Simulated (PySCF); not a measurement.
Orbital gap (eV) of eight silicon and germanium compounds: PBE beside PBE0, computed with PySCF for isolated molecules in the bases named; differences from unrounded values. The eight are the first of their class met in an unordered collection, after screening for sound electronic states; none was chosen by its value. Each molecule has one DFT geometry for both levels.

| molecule | basis | PBE0 |
|---|---|---|
| C5H10Si, SMILES C=C[SiH2]/C=C/C | def2-TZVP | 6.87 |
| C3H9FSi, SMILES C([Si@H](C)F)C | def2-TZVP | 9.11 |
| C2H3ClO2Si, SMILES Cl[SiH]1OC=CO1 | def2-TZVP | 6.71 |
| SiCl2Br2, SMILES Cl[Si](Cl)(Br)Br | def2-TZVP | 7.51 |
| CH₈GeOSi, SMILES O[CH2][GeH2][SiH3] | def2-TZVP | 7.41 |
| GeH7NOSi, SMILES [GeH3][O][SiH2]N | def2-TZVP | 7.98 |
| C₃H₉NSi, SMILES C(N)/C=C/[SiH3] | def2-TZVP | 6.59 |
| C₂H₈O₂Si₂, SMILES O[Si@H]1C[SiH2]CO1 | def2-TZVP | 8.12 |

### Question
Estimate the PBE values and say how PBE differs from PBE0 over the set. (The exact figures need the calculation; the answer reports its results.)

### Answer

```
molecule                               PBE  difference
------------------------------------  ----  ----------
C5H10Si, SMILES C=C[SiH2]/C=C/C       4.79       -2.08
C3H9FSi, SMILES C([Si@H](C)F)C        6.91       -2.20
C2H3ClO2Si, SMILES Cl[SiH]1OC=CO1     4.59       -2.12
SiCl2Br2, SMILES Cl[Si](Cl)(Br)Br     5.28       -2.23
CH₈GeOSi, SMILES O[CH2][GeH2][SiH3]   5.26       -2.15
GeH7NOSi, SMILES [GeH3][O][SiH2]N     5.68       -2.31
C₃H₉NSi, SMILES C(N)/C=C/[SiH3]       4.21       -2.38
C₂H₈O₂Si₂, SMILES O[Si@H]1C[SiH2]CO1  5.88       -2.25
```
PBE lies below PBE0 in 8 and above it in 0 of the eight; the mean signed difference is -2.21 and the largest -2.38 eV.
